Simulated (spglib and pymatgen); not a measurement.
An unreduced description of a crystal follows.

```xyz
4
Lattice="5.4355 2.8460 -7.3972 -2.3408 4.1715 7.0595 8.0370 -5.5816 -13.2467" Properties=species:S:1:pos:R:3 pbc="T T T"
Ho     5.1824    -3.1793    -8.1189
Te     7.9603     1.1106    -9.8643
Te     5.4990    -0.4517    -6.7111
Tl     7.9001    -1.7564   -11.8175
```

**Question.** Reduce this cell to its standard setting and name the space group.

**Answer.** Trigonal, point group -3m, Pearson symbol hR4; the primitive cell holds 4 atoms. Sites, in one of the equivalent choices of origin:

Space group R-3m, hexagonal axes (No. 166); a = 4.432 Å, b = 4.432 Å, c = 24.403 Å, α = 90.00°, β = 90.00°, γ = 120.00°

| atom | site | symmetry | x | y | z |
|---|---|---|---|---|---|
| Ho | 3a | -3m | 0.0000 | 0.0000 | 0.0000 |
| Tl | 3b | -3m | 0.0000 | 0.0000 | 0.5000 |
| Te | 6c | 3m | 0.0000 | 0.0000 | 0.2627 |

Structure: Materials Project mp-1007663, relaxed with DFT. Worked out with spglib and pymatgen to 0.01 Å.
